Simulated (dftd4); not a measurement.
Br₃Si, charge +1, singlet, at a GFN2-xTB geometry (a state made from the parent by changing its charge); D4 for hf (dftd4).

dftd4 was given this input:
```
$ dftd4 mol.xyz --func hf --charge 1 --json dftd4.json --noedisp --property

# file mol.xyz
4

Br     2.01702864    -0.73388577     0.00999544
Si     0.00017420     0.00030098    -0.01683705
Br    -1.64382265    -1.37963243    -0.03942368
Br    -0.37327567     2.11339781     0.03616306
```

Question: What does dftd4 print? Leave out banner, timings and long lists.

Answer: 
```
                    ____  _____ _____     ____  _  _
      -------------|  _ \|  ___|_   _|---|  _ \| || |------------
     |             | | | | |_    | | ___ | | | | || |_           |
     |             | |_| |  _|   | ||___|| |_| |__   _|          |
     |             |____/|_|     |_|     |____/   |_|            |
     |             ===================================           |
     |            E. Caldeweyher, S. Ehlert & S. Grimme          |
     |          Mulliken Center for Theoretical Chemistry        |
     |                    University of Bonn                     |
      -----------------------------------------------------------

Rational (Becke-Johnson) damping: hf-D4-ATM
---------------------
  s6         1.0000
  s8         1.6168
  s9         1.0000
  a1         0.4496
  a2         3.3574
 alp        16.0000
--------------------

Atomic data, radii in Ångström:
------------------------------------------------------
   Z          R(cov)      r4/r2   hardness         EN
------------------------------------------------------
  35 Br       1.5200     2.4294     0.4345     2.9600
  14 Si       1.3867     2.5839     0.3054     1.9000
------------------------------------------------------

Atomic reference systems (in atomic units):
----------------------------------------------------------------------------
   Z        #      CN     q+Z       C6(AA)   #      CN     q+Z       C6(AA)
----------------------------------------------------------------------------
  35 Br     1  0.0000 35.0000     167.8010   2  0.8714 34.8551     184.6349
  14 Si     1  0.0000 14.0000     321.4498   2  0.8915 14.0165     270.4983
            3  1.8234 13.9936     236.2774   4  2.8003 13.9692     228.3542
            5  3.6668 13.9341     158.2713
----------------------------------------------------------------------------

Atomic properties (in atomic units):
----------------------------------------------------------------------------
     #    Z              CN          q      C6(AA)        C8(AA)   alpha(0)
----------------------------------------------------------------------------
     1   35 Br       0.8484     0.2487    173.9752    11000.2786    21.2801
     2   14 Si       2.4921     0.2540    213.0319    15237.4553    31.2009
     3   35 Br       0.8484     0.2487    173.9752    11000.2786    21.2801
     4   35 Br       0.8484     0.2487    173.9752    11000.2786    21.2801
----------------------------------------------------------------------------

Molecular properties (in atomic units):
----------------------------------------
 molecular C6                2899.5424
 molecular C8              189609.2400
----------------------------------------

Dispersion energy:      -2.1331228912147E-02 Eh

[Info] JSON dump of results written to 'dftd4.json'
```
